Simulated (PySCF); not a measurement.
Gas-phase reaction: 2 BBr3 + 2 F2 = 3 Br2 + 2 BF2

Energies from PySCF, thermal terms from the rigid-rotor harmonic-oscillator model, ideal gas at 1 bar. † marks an energy on the PBE0/def2-TZVP geometry and frequencies. CCSD(T) freezes the core. Open shells (unrestricted): BF2 (multiplicity 2); the rest are closed-shell singlets. Br: all electrons, no relativistic terms. CCSD(T) isn't extrapolated to the basis-set limit; its ΔH°(298 K) is -430.9 kJ in def2-SVP and -455.1 kJ in def2-TZVPP. The harmonic model lacks anharmonicity and excited electronic states, which grow with temperature; levels with a mode under 35 cm⁻¹ are left out.

ΔH° and ΔS° at 298 K: BLYP/def2-TZVP† -528 kJ, 176 J/K; CCSD(T)/def2-TZVPP† -455 kJ, 176 J/K; HF/def2-TZVP† -731 kJ, 176 J/K.

Question: With the heat capacities included, give log10 K (1 bar) at 600, 800, 1200, 1600, 2500 K from BLYP/def2-TZVP†, CCSD(T)/def2-TZVPP†, HF/def2-TZVP†.

Answer: 
```tsv
T (K)	BLYP/def2-TZVP†	CCSD(T)/def2-TZVPP†	HF/def2-TZVP†
600	55.0	48.7	72.7
800	43.4	38.7	56.7
1200	31.7	28.6	40.6
1600	25.8	23.4	32.5
2500	19.3	17.8	23.6
```
